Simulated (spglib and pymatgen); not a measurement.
## Zr6CoSb2: one structure

Zr6CoSb2: hexagonal, a = 7.8029 Å, b = 7.8029 Å, c = 3.6274 Å, α = 90.00°, β = 90.00°, γ = 120.00°.

Give the spacings of the planes (1 -2 3) and (332) and the angle between them.

d(1 -2 3) = 1.155 Å, d(332) = 1.057 Å, angle between normals 64.1°; both lie in the zone [-13 7 9].

Give the spacings of the planes (-1 3 3) and (-2 3 0) and the angle between them.

d(-1 3 3) = 1.093 Å, d(-2 3 0) = 2.554 Å, angle between normals 66.6°; both lie in the zone [-3 -2 1].

Give the spacings of the planes (332) and (1 -2 3) and the angle between them.

d(332) = 1.057 Å, d(1 -2 3) = 1.155 Å, angle between normals 64.1°; both lie in the zone [13 -7 -9].

Coordinates from mp-1205892 of the Materials Project (computed, not measured). (spglib and pymatgen; tolerance 0.01 Å.)
